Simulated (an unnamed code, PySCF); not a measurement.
The pair A = AsH3 (SMILES [AsH3]) (first 4 atoms), B = C3H8 (SMILES CCC); geometry from B3LYP-D3(BJ)/def2-TZVP.
(charge 0, multiplicity 1):
```xyz
15

As    -0.338    -0.141    -0.373
H      0.044     0.014    -1.842
H      0.729    -1.207    -0.149
H      0.609     0.975     0.051
C      0.651    -0.833     4.665
C      0.161    -0.275     3.332
C     -0.684     0.986     3.492
H      1.253    -1.733     4.527
H      1.263    -0.100     5.196
H     -0.190    -1.091     5.314
H     -0.422    -1.039     2.809
H      1.022    -0.058     2.692
H     -1.031     1.361     2.528
H     -1.564     0.790     4.109
H     -0.112     1.782     3.975
```

Correlated levels freeze the cores. Filled d and f shells under p-block atoms count as core.

The values were computed with the unnamed code; PySCF for the dispersion terms. Each number belongs to the level named beside it.

The monomers are drawn apart, rigid, along the line of their centres of mass. Counterpoise-corrected interaction energies (kcal/mol):

```csv
level,R = 5.737 Å,R = 7.233 Å
PBE-D3(BJ)/def2-TZVPPD,-0.4166,-0.0772
wB97M-V/def2-TZVPPD,-0.3010,-0.0635
CCSD(T)/aug-cc-pVDZ,-0.3027,-0.0655
```

R is the distance of the centres of mass. Find the local exponent m of E ∝ R⁻ᵐ between the two points.


m = ln(E₁/E₂)/ln(R₂/R₁): PBE-D3(BJ)/def2-TZVPPD 7.3; wB97M-V/def2-TZVPPD 6.7; CCSD(T)/aug-cc-pVDZ 6.6. For scale, two fixed dipoles give m = 3, dipole and quadrupole 4, quadrupoles 5, and dispersion or dipole-induced dipole 6 at long range; at these distances several terms mix, and what is left of overlap and damping shifts m, so it need not match one of them.
